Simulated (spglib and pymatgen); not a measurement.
# Al2Zn in P-3m1

Space group P-3m1 (No. 164); a = b = 2.8013 Å, c = 6.8219 Å, α = β = 90.00°, γ = 120.00°

```csv
atom,site,symmetry,x,y,z
Al,2d,3m.,0.3333,0.6667,0.3315
Zn,1a,-3m.,0.0000,0.0000,0.0000
```

Task: What layers does a cut along (001) meet, and what is the surface unit cell?

Result: Surface mesh 2.801 Å × 2.801 Å, angle 120.0°, area 6.80 Å². The stacking repeats (up to a lateral shift) every 6.822 Å. Layers (atoms within 0.1 Å grouped), per mesh:

```csv
layer,height (Å),atoms,gap to next (Å)
1,0.00,Al,2.26
2,2.26,Zn,2.26
3,4.52,Al,2.30
```

Coordinates from mp-1206713 of the Materials Project (computed, not measured). Worked out with spglib and pymatgen to 0.01 Å.
